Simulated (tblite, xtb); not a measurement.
AlF, triplet, geometry from GFN2-xTB (such geometries of metal compounds can be far from the true shape) (the spin is typed, not shown lowest). Base run: GFN1-xTB in xtb.

Geometry (Å):
```xyz
2

Al     0.0000     0.0000    -0.6886
F      0.0000     0.0000     0.9947
```
Charge 0, spin multiplicity 3.
All else is at xtb's defaults.
Base energy -6.19845 Eh.

Programs used: tblite, xtb; a row that names a program was run with it.

The base run was repeated with changes; each row names its change, and settings that it needs were set with it.

```json
[
 {"change": "base", "ΔE vs base (kcal/mol)": "0.000", "dipole (D)": "1.88", "G_solv (kcal/mol)": "-", "SCF cycles": "9"},
 {"change": "program = tblite; method = gfn1; option = --grad", "ΔE vs base (kcal/mol)": "0.000", "dipole (D)": "-", "G_solv (kcal/mol)": "-", "SCF cycles": "-"},
 {"change": "alpb = acetone", "ΔE vs base (kcal/mol)": "-3.14", "dipole (D)": "1.98", "G_solv (kcal/mol)": "-3.19", "SCF cycles": "8"},
 {"change": "gbsa = acetonitrile", "ΔE vs base (kcal/mol)": "-6.31", "dipole (D)": "2.06", "G_solv (kcal/mol)": "-6.46", "SCF cycles": "8"},
 {"change": "program = tblite; method = gfn1; option = (--guess, eeq)", "ΔE vs base (kcal/mol)": "0.000", "dipole (D)": "-", "G_solv (kcal/mol)": "-", "SCF cycles": "-"},
 {"change": "gbsa = toluene", "ΔE vs base (kcal/mol)": "-4.07", "dipole (D)": "2.04", "G_solv (kcal/mol)": "-4.18", "SCF cycles": "8"},
 {"change": "acc = 30", "ΔE vs base (kcal/mol)": "0.000", "dipole (D)": "1.88", "G_solv (kcal/mol)": "-", "SCF cycles": "7"},
 {"change": "etemp = 5000", "ΔE vs base (kcal/mol)": "-16.72", "dipole (D)": "1.60", "G_solv (kcal/mol)": "-", "SCF cycles": "9"}
]
```

ALPB and GBSA are two models with their own fitted parameters for each solvent, which aren't always the measured dielectric constant.
